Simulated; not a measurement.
## LuSF (R-3m): the host for defect calculations

Before any defect goes in: LuSF (R-3m) at rest, and how it screens a charge.

Method: plane-wave PAW DFT, PBEsol; relaxation of the host's cell and atoms, in the first sound run; inputs show where later runs differ.

## Step 1: The structure

The structure is trigonal, space group R-3m (No. 166). Conventional cell: a = 3.926 Å, b = 3.926 Å, c = 24.566 Å, α = 90.00°, β = 90.00°, γ = 120.00°. Nearest to Lu lie 6 S at 2.67 Å. Nearest to Lu lie 6 F at 2.27 Å and 2 S at 2.68 Å. S has 4 Lu at 2.67 to 2.68 Å nearest. F has 3 Lu at 2.27 Å and 3 F at 2.27 Å nearest. Farther neighbours and most contacts between anions are not listed.

## Step 2: Host cell relaxation

Cell and atoms are relaxed together, until forces and stress fall under their thresholds.

cell/input.yaml reads:

```yaml
crystal:
  lattice:
    - [1.9628764, 1.1332672, 8.1887763]
    - [-1.9628764, 1.1332672, 8.1887763]
    - [0.0, -2.2665344, 8.1887763]
  atoms:
    - { symbol: Lu, position: [1.0, 0.0, 0.0] }
    - { symbol: Lu, position: [0.5, 0.5, 0.5] }
    - { symbol: S, position: [0.60894203, 0.60894203, 0.60894203] }
    - { symbol: S, position: [0.39105797, 0.39105797, 0.39105797] }
    - { symbol: F, position: [0.8323716, 0.8323716, 0.8323716] }
    - { symbol: F, position: [0.1676284, 0.1676284, 0.1676284] }
basis:
  ecutwfc: 420
  xc_grid: 2
hamiltonian:
  xc: pbesol
kpoints:
  mp_grid: { grid: [8, 8, 8] }
scf:
  occupations: { method: fixed }
  max_iter: 100
relax:
  f_tol: 0.005
  max_steps: 60
  cell: {}
output:
  forces: true
  stress: true
checkpoint:
  write: "../cell.run"
  compress: false
  write_wavefunctions: false
  write_every: 100000
```

Command:

```bash
dft run input.yaml --threads 4 --pin off --max-ram 6594MiB --backend cpu --events-out ev --progress --plain --runs-dir out
```

Numbers of over 12 decimals in the logs are rounded to 6 here.

What it wrote:

```text
[... repeated set-up lines and file paths are left out, and long positions are rounded to six places ...]
basis.fft_grid_basis auto: the FFT boxes are laid along the combinations [[1, 0, -1], [0, 1, -1], [0, 0, 1]] of the cell's own vectors, 3.926, 3.926 and 8.497 Å long. The dense box has 27×27×60 points. [...]
Engine: dft, aarch64-unknown-linux-gnu
Pseudopotentials: kind: paw
Pseudopotential: Lu, paw, valence charge 25, recommended cutoff 420 eV (normal), Lu.paw
Pseudopotential: S, paw, valence charge 6, recommended cutoff 420 eV (normal), S.paw
Pseudopotential: F, paw, valence charge 7, recommended cutoff 420 eV (normal), F.paw
Functional definition: PBEsol
  exchange = pbesol_x
  correlation = pbesol_c
Crystal: 6 atoms, lattice volume = 109.294 Å³
Basis set: ecut = 420 eV, 2187 PW (Γ), FFT grids on a1−a3, a2−a3, a3, exchange–correlation on 54×54×120 points (8 copies of the dense FFT grid, shifted against one another)
Bands: 46, of which v1, the nominal top of the filled ones, is band 38 counted from 1 (37 counted from 0)
Symmetry: 12 space group operations
Space group: R-3m (ITA 166), of the structure as read, at distance tolerance 4.8e-5 Å
k-points: 65 of 512
Non-local potential: Lu, projectors of the file, l = 0: 3, l = 1: 2, l = 2: 2, l = 3: 3
Non-local potential: S, projectors of the file, l = 0: 2, l = 1: 2, l = 2: 2
Non-local potential: F, projectors of the file, l = 0: 2, l = 1: 2, l = 2: 1
PAW form: soft (Blöchl's): semilocal exchange-correlation on the pseudo side does not see the compensation charge
PAW frozen core: Lu, regenerated for the run's functional, and the local potential with it (the file was generated under x = pbe(κ = 0.804, μ = 0.219515), c = pbe(β = 0.066725))
PAW frozen core: S, regenerated for the run's functional, and the local potential with it (the file was generated under x = pbe(κ = 0.804, μ = 0.219515), c = pbe(β = 0.066725))
PAW frozen core: F, regenerated for the run's functional, and the local potential with it (the file was generated under x = pbe(κ = 0.804, μ = 0.219515), c = pbe(β = 0.066725))
PAW one-centre angular grid: Lu, 590 points (default); XC on 64 Gauss nodes
PAW one-centre angular grid: S, 110 points (default); XC on 64 Gauss nodes
PAW one-centre angular grid: F, 110 points (default); XC on 64 Gauss nodes
Initial density: superposition of atomic densities (neutral atoms: chi_scale 0, normalization atom), corrected by the library's trained network
Initial wavefunctions: pseudopotential atomic-orbital guess
Functional: x = pbesol(κ = 0.804, μ = 0.123457), c = pbesol(β = 0.046)
SCF iter   1: F=—  HF=-32605.513300 eV  |F-HF|=—  |Δ(HF+E_count)|=         —  Δρ=1.07e-2  dr2=1.06e-1  ethr=1.77e-3  ⟨swp⟩=5.4  Hψ=11364  notcnv=0  defer=318
preconditioner: auto → Resta (q_TF=auto, 2.568 Å⁻¹)  ε∞=5.7  [insulator: Δε(μ)=2.211 eV  Ē_g=13.902 eV  n_scr=30 (ndim 8)  ℏωp=30.1 eV  f_vac=0.080  ε∞_Penn≈5.7]
SCF iter   2: F=—  HF=-32605.480708 eV  |F-HF|=—  |Δ(HF+E_count)|=   3.26e-2  Δρ=2.38e-3  dr2=8.79e-3  ethr=1.40e-4  ⟨swp⟩=2.8  Hψ=6805  notcnv=0  defer=386
SCF iter   3: F=—  HF=-32605.479337 eV  |F-HF|=—  |Δ(HF+E_count)|=   1.37e-3  Δρ=1.10e-3  dr2=1.69e-3  ethr=1.16e-5  ⟨swp⟩=3.6  Hψ=5064  notcnv=0  defer=323
automatic band count: iteration 3 solves 45 bands in place of 46: the levels show a gap, and the empty bands left out lie too high to hold charge; the band table lists the bands solved (type scf.n_extra_bands for more)
SCF iter   4: F=—  HF=-32605.479298 eV  |F-HF|=—  |Δ(HF+E_count)|=   3.89e-5  Δρ=4.17e-4  dr2=2.07e-4  ethr=2.22e-6  ⟨swp⟩=2.1  Hψ=5043  notcnv=0  defer=323
SCF iter   5: F=—  HF=-32605.479166 eV  |F-HF|=—  |Δ(HF+E_count)|=   1.32e-4  Δρ=2.53e-4  dr2=8.60e-5  ethr=2.73e-7  ⟨swp⟩=3.0  Hψ=5941  notcnv=0  defer=322
SCF iter   6: F=—  HF=-32605.479095 eV  |F-HF|=—  |Δ(HF+E_count)|=   7.05e-5  Δρ=6.90e-5  dr2=9.19e-6  ethr=1.13e-7  ⟨swp⟩=2.0  Hψ=5061  notcnv=0  defer=275
SCF iter   7: F=—  HF=-32605.479098 eV  |F-HF|=—  |Δ(HF+E_count)|=   2.61e-6  Δρ=4.34e-5  dr2=1.95e-6  ethr=1.21e-8  ⟨swp⟩=2.5  Hψ=5663  notcnv=0  defer=291
SCF iter   8: F=—  HF=-32605.479096 eV  |F-HF|=—  |Δ(HF+E_count)|=   1.93e-6  Δρ=1.58e-5  dr2=2.64e-7  ethr=2.56e-9  ⟨swp⟩=3.1  Hψ=6737  notcnv=0  defer=301
SCF iter   9: F=-32605.479096 eV  HF=-32605.479096 eV  |F-HF|=7.04e-9  |Δ(HF+E_count)|=   1.85e-7  Δρ=5.34e-6  dr2=3.93e-8  ethr=1.32e-10  ⟨swp⟩=6.9  Hψ=16291  notcnv=0
SCF 1 converged in 9 iterations: F = -32605.479096 eV  dr2 = 3.93e-8
  greatest PAW one-centre occupation: 0.998 electrons in one spin orbital (limit 2), on the Lu atom at site 0 (counted from 0), in its partial waves of l = 0
relax step   1: F+E_penalty+E_count = -32605.47909593 eV  Δ(F+E_penalty+E_count) = +0.000e0 eV  max|allowed force component| = 6.406e-2 eV/Å  Δτ_max = 0.0000 Å  P = +0.274 GPa  Ω = 109.294 Å³  (9 SCF iters, dr2 threshold 1.00e-7 eV, accepted)
[... the SCF cycles and remarks between the steps are left out from here to the last step ...]
relax step   2: F+E_penalty+E_count = -32605.48089728 eV  Δ(F+E_penalty+E_count) = -1.801e-3 eV  max|allowed force component| = 1.392e-1 eV/Å  Δτ_max = 0.0214 Å  P = +0.240 GPa  Ω = 109.299 Å³  energy of the carried Pulay correction = -9.124e-6 eV  (7 SCF iters, dr2 threshold 6.00e-7 eV, accepted)
relax step   3: F+E_penalty+E_count = -32605.48469200 eV  Δ(F+E_penalty+E_count) = -3.795e-3 eV  max|allowed force component| = 6.861e-2 eV/Å  Δτ_max = 0.0195 Å  P = +0.064 GPa  Ω = 109.424 Å³  energy of the carried Pulay correction = -2.150e-4 eV  (6 SCF iters, dr2 threshold 6.00e-7 eV, accepted)
relax step   4: F+E_penalty+E_count = -32605.52095481 eV  Δ(F+E_penalty+E_count) = -3.626e-2 eV  max|allowed force component| = 4.607e-1 eV/Å  Δτ_max = 0.1989 Å  P = -1.469 GPa  Ω = 109.978 Å³  energy of the carried Pulay correction = -1.128e-3 eV  (10 SCF iters, dr2 threshold 2.94e-7 eV, accepted)
relax step   5: F+E_penalty+E_count = -32605.50300567 eV  Δ(F+E_penalty+E_count) = +1.795e-2 eV  max|allowed force component| = 6.687e-1 eV/Å  Δτ_max = 0.1934 Å  P = -2.653 GPa  Ω = 109.577 Å³  energy of the carried Pulay correction = -4.687e-4 eV  (8 SCF iters, dr2 threshold 6.00e-7 eV, rejected (line search))
relax step   6: F+E_penalty+E_count = -32605.56947061 eV  Δ(F+E_penalty+E_count) = -4.852e-2 eV  max|allowed force component| = 5.266e-2 eV/Å  Δτ_max = 0.0967 Å  P = -0.183 GPa  Ω = 108.032 Å³  energy of the carried Pulay correction = +2.101e-3 eV  (14 SCF iters, accepted)
relax step   7: F+E_penalty+E_count = -32605.57294303 eV  Δ(F+E_penalty+E_count) = -3.472e-3 eV  max|allowed force component| = 4.628e-3 eV/Å  Δτ_max = 0.0335 Å  P = +0.120 GPa  Ω = 107.474 Å³  energy of the carried Pulay correction = +3.037e-3 eV  (8 SCF iters, dr2 threshold 3.25e-7 eV, accepted)
relax step   8: F+E_penalty+E_count = -32605.57280679 eV  Δ(F+E_penalty+E_count) = +1.362e-4 eV  max|allowed force component| = 7.462e-3 eV/Å  Δτ_max = 0.0021 Å  P = -0.020 GPa  Ω = 107.622 Å³  energy of the carried Pulay correction = +2.789e-3 eV  (7 SCF iters, dr2 threshold 9.30e-8 eV, accepted)
relax step   9: F+E_penalty+E_count = -32605.57284851 eV  Δ(F+E_penalty+E_count) = -4.173e-5 eV  max|allowed force component| = 2.897e-4 eV/Å  Δτ_max = 0.0011 Å  P = +0.001 GPa  Ω = 107.607 Å³  energy of the carried Pulay correction = +2.813e-3 eV  (7 SCF iters, dr2 threshold 3.48e-9 eV, accepted)
relax step  10: F+E_penalty+E_count = -32605.57043643 eV  Δ(F+E_penalty+E_count) = +2.412e-3 eV  max|allowed force component| = 3.662e-4 eV/Å  Δτ_max = 0.0000 Å  P = -0.037 GPa  Ω = 107.607 Å³  stress off target by 5.98e-2 GPa  SCF on the basis re-selected at this cell (its energy is not comparable with the rows above)  (7 SCF iters)
relax step  11: F+E_penalty+E_count = -32605.57052659 eV  Δ(F+E_penalty+E_count) = -9.016e-5 eV  max|allowed force component| = 3.237e-4 eV/Å  Δτ_max = 0.0009 Å  P = -0.000 GPa  Ω = 107.561 Å³  energy of the carried Pulay correction = +7.630e-5 eV  (8 SCF iters, dr2 threshold 8.95e-9 eV, accepted)
iter 1 solved again at ethr=6.07e-8 eV; its pass at ethr=3.10e-3 eV (dr2=4.61e-5 eV) is discarded
SCF iter   1: F=—  HF=-32605.570578 eV  |F-HF|=—  |Δ(HF+E_count)|=         —  Δρ=4.18e-6  dr2=4.96e-9  ethr=6.07e-8  ⟨swp⟩=5.3  Hψ=23690  notcnv=0  defer=384
eigensolver tolerance schedule: the retry pair's looser diagonalisation over-reported the residual by 9295.11 of it (diagonalisation noise at 0.22 of the residual, at the tolerance the schedule requests for it); [...]
SCF iter   2: F=—  HF=-32605.570479 eV  |F-HF|=—  |Δ(HF+E_count)|=   9.89e-5  Δρ=2.19e-6  dr2=1.25e-9  ethr=6.53e-12  ⟨swp⟩=4.5  Hψ=10411  notcnv=0  defer=346
SCF iter   3: F=—  HF=-32605.570479 eV  |F-HF|=—  |Δ(HF+E_count)|=  5.42e-10  Δρ=1.44e-6  dr2=4.75e-10  ethr=1.64e-12  ⟨swp⟩=2.2  Hψ=5185  notcnv=0  defer=346
SCF iter   4: F=—  HF=-32605.570479 eV  |F-HF|=—  |Δ(HF+E_count)|=  6.29e-10  Δρ=6.84e-7  dr2=1.28e-10  ethr=1.00e-12  ⟨swp⟩=2.2  Hψ=4295  notcnv=0  defer=346
SCF iter   5: F=-32605.570479 eV  HF=-32605.570479 eV  |F-HF|=1.09e-11  |Δ(HF+E_count)|=  1.64e-10  Δρ=9.70e-8  dr2=1.13e-11  ethr=1.00e-12  ⟨swp⟩=6.6  Hψ=16069  notcnv=0
SCF 12 converged in 5 iterations: F = -32605.570479 eV  dr2 = 1.13e-11
relax step  12: F+E_penalty+E_count = -32605.57047918 eV  Δ(F+E_penalty+E_count) = +4.740e-5 eV  max|allowed force component| = 3.210e-4 eV/Å  Δτ_max = 0.0000 Å  P = -0.001 GPa  Ω = 107.561 Å³  stress off target by 2.34e-3 GPa  SCF on the basis re-selected at this cell (its energy is not comparable with the rows above)  (5 SCF iters)
basis re-selected at this cell: Δ(F+E_penalty+E_count) = +4.740e-5 eV, ΔP = -0.001 GPa vs the last step (what re-selecting the basis moved, of the pressure what is left beyond the Pulay correction that the steps carried, after the strain that the cell walked [...]
SCF converged after 5 iterations
Free energy (F): -32605.570479 eV
Harris-Foulkes:  -32605.570479 eV  (|F-HF|=1.09e-11)
Internal energy: -32605.570479 eV  (E = F + TS)
E sigma→0 (E₀):  -32605.570479 eV
Fermi energy:    9.470049 eV
--- Per-component energies (eV) ---
  E_band       = -145.444178
  E_kinetic    = 1465.642959
  E_local      = -16771.670027  (includes V_loc(G=0)·N_el)
  E_nonlocal   = 1369.176744
  E_hartree    = 7063.918184
  E_xc         = -785.049576
  E_vxc        = -896.004415  (∫ρ·V_xc dr)
  E_paw        = -16065.891621  (= ΣΔE_a)
  E_vpaw       = 559.569957  (= ΣTr[D̂ρ^β])
  E_aug_tail   = 0.004122  (compensation charges beyond the density's cutoff)
  E_ewald      = -8884.294384
  E_core_change = 2.593119  (= ΣΔE_core)
  E_smearing   = -0.000000  (= −TS)
  E_closure    = -0.000000  (closes the sum)
  Σ components = -32605.570479   (vs F -32605.570479, Δ=0.00e0)
--- Forces (eV/Å), atoms counted from 1 ---
  atom   1  Lu     0.00000000    -0.00000000     0.00000000
  atom   2  Lu    -0.00000000     0.00000000     0.00000000
  atom   3  S     -0.00000000     0.00000000     0.00032096
  atom   4  S      0.00000000    -0.00000000    -0.00032096
  atom   5  F      0.00000000     0.00000000    -0.00022872
  atom   6  F      0.00000000    -0.00000000     0.00022872
  max |Σ_I F_I| component: 8.41e-30 eV/Å
--- Stress (GPa, compression-positive) ---
       -0.002337       0.000000       0.000000
        0.000000      -0.002337       0.000000
        0.000000       0.000000       0.001414
  P = ⅓ Tr σ = -0.0011 GPa (-0.011 kbar)
--- Relaxed structure (10 steps of the walk, 9 accepted, 2 SCFs on fresh bases) ---
  F+E_penalty+E_count = -32605.57047918 eV   max|allowed force component| = 3.210e-4 eV/Å   (the final SCF, on the basis selected at the relaxed cell)
  cell:  # Å, volume = 107.5615 Å³
    - [1.941715, 1.121050, 8.235594]
    - [-1.941715, 1.121050, 8.235594]
    - [0, -2.242100, 8.235594]
  atoms:
    - { symbol: Lu, position: [1.0, -1.1102230246251565e-16, -5.551115123125783e-17] }
    - { symbol: Lu, position: [0.5, 0.5, 0.5] }
    - { symbol: S, position: [0.608798, 0.608798, 0.608798] }
    - { symbol: S, position: [0.391202, 0.391202, 0.391202] }
    - { symbol: F, position: [0.817770, 0.817770, 0.817770] }
    - { symbol: F, position: [0.182230, 0.182230, 0.182230] }
```

Run time: 61 s. Hardware: 4 threads of Arm Neoverse V2, shared host; peak memory 0.61 GiB.

Step by step:

```tsv
step	energy less that of the first step (eV)	largest force component (eV/Å)	pressure (GPa)	volume (Å³)
1	0.0000	0.0641	0.27	109.29
2	-0.0018	0.1392	0.24	109.30
3	-0.0056	0.0686	0.06	109.42
4	-0.0419	0.4607	-1.47	109.98
5	-0.0239	0.6687	-2.65	109.58
6	-0.0904	0.0527	-0.18	108.03
7	-0.0938	0.0046	0.12	107.47
8	-0.0937	0.0075	-0.02	107.62
9	-0.0938	0.0003	0.00	107.61
10	-0.0913	0.0004	-0.04	107.61
11	-0.0914	0.0003	0.00	107.56
12*	-0.0914	0.0003	0.00	107.56
```

Relaxation steps marked * repeat the geometry before them on a plane-wave basis chosen anew for their cell, so energy and pressure can jump there. The log counts 2 steps on a newly chosen plane-wave basis, not all of them marked here; energy and pressure can jump at such steps. Relaxation step 5 was tried and not accepted.

Forces are held to the 12 operations that the run works with; a distortion that breaks them can't arise in this run.

```tsv
conventional cell, symmetrised	before	after	change
a (Å)	3.926	3.883	-1.1 %
b (Å)	3.926	3.883	-1.1 %
c (Å)	24.566	24.707	+0.6 %
volume (Å³/atom)	18.22	17.93	-1.6 %
```

The atoms that moved most (Å, as changes of fractional coordinates times the final cell):

```tsv
atom	dx	dy	dz	length
F5	0.000	0.000	-0.361	0.361
F6	0.000	0.000	0.361	0.361
```

Numbers from this step:

| Item | Value |
| --- | --- |
| pressure | -0.001087 GPa |

The relaxation ends with a largest force component of 3.2e-4 eV/Å and a pressure of 0.00 GPa.

(Continued in part 2 of 2.)

[Logs are printed without paths, hosts, clocks, repeated set-up lines and the standing remarks that a program may print on its own settings, such as how far it seeks lower states.]

[Hosts, paths, dates, database ids (printed as entryN), source tags and the programs' standing remarks are cut or masked in the printed files.]

[Runs of the host that timed out are not shown.]

[For some hosts the program warned that the k-mesh of the response run may be too coarse for force constants and the static dielectric constant; such warnings are not always shown.]
